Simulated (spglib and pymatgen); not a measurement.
Space group P6₃mc (No. 186); a = 10.146 Å, b = 10.146 Å, c = 6.912 Å, α = 90.00°, β = 90.00°, γ = 120.00°

| atom | site | symmetry | x | y | z |
|---|---|---|---|---|---|
| Tm | 6c | .m. | 0.0715 | 0.5358 | 0.0126 |
| Tm | 6c | .m. | 0.3574 | 0.1787 | 0.2204 |
| Tm | 2b | 3m. | 0.3333 | 0.6667 | 0.4042 |
| Tm | 2a | 3m. | 0.0000 | 0.0000 | 0.0010 |
| In | 6c | .m. | 0.1631 | 0.3261 | 0.2617 |
| Co | 2b | 3m. | 0.6667 | 0.3333 | 0.2895 |

The cell is strained by -3 % along [100]; perpendicular directions and fractional coordinates are kept.

### Question
Which space group has the crystal after this change?

### Answer
Orthorhombic, point group mm2 (order 4, from 12), Pearson symbol oS48. Geometry alone; nothing is said of energy. Sites in one of the equivalent settings:

Space group Cmc2₁ (No. 36); a = 9.8413 Å, b = 17.5728 Å, c = 6.9115 Å, α = 90.00°, β = 90.00°, γ = 90.00°

```
atom  site  symmetry       x       y       z
----  ----  --------  ------  ------  ------
Tm      8b         1  0.1963  0.2679  0.0126
Tm      4a       m..  0.0000  0.4642  0.0127
Tm      8b         1  0.2681  0.0894  0.2204
Tm      4a       m..  0.0000  0.1787  0.7204
Tm      4a       m..  0.0000  0.3333  0.4042
Tm      4a       m..  0.0000  0.0000  0.0010
In      8b         1  0.2554  0.4185  0.2617
In      4a       m..  0.0000  0.1631  0.2617
Co      4a       m..  0.0000  0.6667  0.2895
```

The structure is the DFT-relaxed one (GGA, GGA+U or r2SCAN) of Materials Project entry mp-1192642. Analysis: spglib and pymatgen, 0.01 Å.
